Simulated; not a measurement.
# Convergence study of the k-point mesh for K₄HgAs₂ (R3m, 7 atoms in the cell)

```
CELL_PARAMETERS angstrom
      2.89022     1.66867     9.31602
     -2.89022     1.66867     9.31602
      0.00000    -3.33734     9.31602
ATOMIC_POSITIONS crystal
  K  0.20952 0.20952 0.20952
  K  0.79227 0.79227 0.79227
  K  0.38868 0.38868 0.38868
  K  0.61132 0.61132 0.61132
  Hg 0.00000 0.00000 0.00000
  As 0.91057 0.91057 0.91057
  As 0.08943 0.08943 0.08943
```

Level of theory: PBEsol, default PAW files made with PBE (plane waves).

Base settings: basis.ecutwfc = 30.9 Ry; kpoints.mp_grid.grid = 4 4 4; hamiltonian.xc = pbesol; hamiltonian.pseudopotentials = {kind: paw} (the program's default PAW files); scf.occupations.method = fixed.

The second cell is the first with its lattice scaled by 0.98.

Only quantities that move along the ladder and can be compared are tabulated.

The count of work is k-points × plane waves × bands × iterations; it is no time. Core times come from one kind of shared machine, to one figure; runs under 30 s give none.

The starting cell comes from a database of computed structures (which also holds hypothetical and non-ambient phases and stackings), without a prior relaxation at this level. Its lattice was rescaled by up to half a per cent. One atom was moved a little off its site on purpose. Spin-orbit coupling is off. The program's pressure includes its estimate of the finite-basis (Pulay) stress.

| kpoints.mp_grid.grid | free energy less the last step's (meV/atom) | energy of the compressed cell less the first (meV/atom) | pressure (GPa) | largest difference of a force vector from the last step's (eV/Å) | gap on the mesh (eV) | count of work / last | core time / last (rough) |
|---|---|---|---|---|---|---|---|
| 1 1 1 | 247.71 | -20.55 | -1.84 | 0.283 | 0.685 | 0.0029 | – |
| 2 2 2 | 28.01 | -0.35 | -0.61 | 0.015 | 0.650 | 0.0090 | – |
| 3 3 3 | 2.29 | -0.64 | -0.63 | 0.003 | 0.696 | 0.017 | – |
| 4 4 4 | 0.36 | -0.47 | -0.62 | 0.000 | 0.679 | 0.038 | – |
| 5 5 5 | 0.06 | -0.44 | -0.61 | 0.000 | 0.687 | 0.055 | – |
| 6 6 6 | 0.01 | -0.43 | -0.61 | 0.000 | 0.680 | 0.093 | 0.10 |
| 7 7 7 | 0.00 | -0.43 | -0.61 | 0.000 | 0.684 | 0.13 | 0.1 |
| 8 8 8 | 0.00 | -0.43 | -0.61 | 0.000 | 0.680 | 0.19 | 0.2 |
| 9 9 9 | 0.00 | -0.43 | -0.61 | 0.000 | 0.682 | 0.25 | 0.1 |
| 10 10 10 | 0.00 | -0.43 | -0.61 | 0.000 | 0.680 | 0.34 | 0.4 |
| 11 11 11 | 0.00 | -0.43 | -0.61 | 0.000 | 0.681 | 0.42 | 0.3 |
| 12 12 12 | 0.00 | -0.43 | -0.61 | 0.000 | 0.680 | 0.55 | 0.6 |
| 13 13 13 | 0.00 | -0.43 | -0.61 | 0.000 | 0.681 | 0.67 | 0.5 |
| 15 15 15 | 0.00 | -0.43 | -0.61 | 0.000 | 0.681 | 1.0 | 1 |

Coarsest kpoints.mp_grid.grid that holds the forces within 0.02 eV/Å of the last step, with all finer ones: 2 2 2, at 0.0090 of the last step's count of work; the step before is off by 0.28 eV/Å.

Coarsest kpoints.mp_grid.grid that holds the free energy within 1 meV/atom of the last step, with all finer ones: 4 4 4, at 0.038 of the last step's count of work; the step before is off by 2.3 meV/atom.

The energy difference between the two cells stays within 1 meV/atom of the last step's from 2 2 2 on, the total only from 4 4 4 on: much of the error is common to both cells and cancels.

The gap on the mesh jumps up and down from mesh to mesh; it is no smooth measure of convergence.

Keys are those of the program.
